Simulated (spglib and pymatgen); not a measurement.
Space group P4/mmm (No. 123); a = b = 3.9600 Å, c = 6.9890 Å, α = β = γ = 90.00°

```
atom  site  symmetry       x       y       z
----  ----  --------  ------  ------  ------
Sn      1c     4/mmm  0.5000  0.5000  0.0000
P       1b     4/mmm  0.0000  0.0000  0.5000
Pd      4i      2mm.  0.0000  0.5000  0.2993
Pd      1a     4/mmm  0.0000  0.0000  0.0000
```

Problem. List all atoms of the conventional cell.

Solution. 7 atoms, in fractional coordinates:

| atom | x | y | z |
|---|---|---|---|
| Sn | 0.5000 | 0.5000 | 0.0000 |
| P | 0.0000 | 0.0000 | 0.5000 |
| Pd | 0.0000 | 0.5000 | 0.2993 |
| Pd | 0.0000 | 0.5000 | 0.7007 |
| Pd | 0.5000 | 0.0000 | 0.2993 |
| Pd | 0.5000 | 0.0000 | 0.7007 |
| Pd | 0.0000 | 0.0000 | 0.0000 |

The structure is the DFT-relaxed one (GGA, GGA+U or r2SCAN) of Materials Project entry mp-1025296. (spglib and pymatgen; tolerance 0.01 Å.)
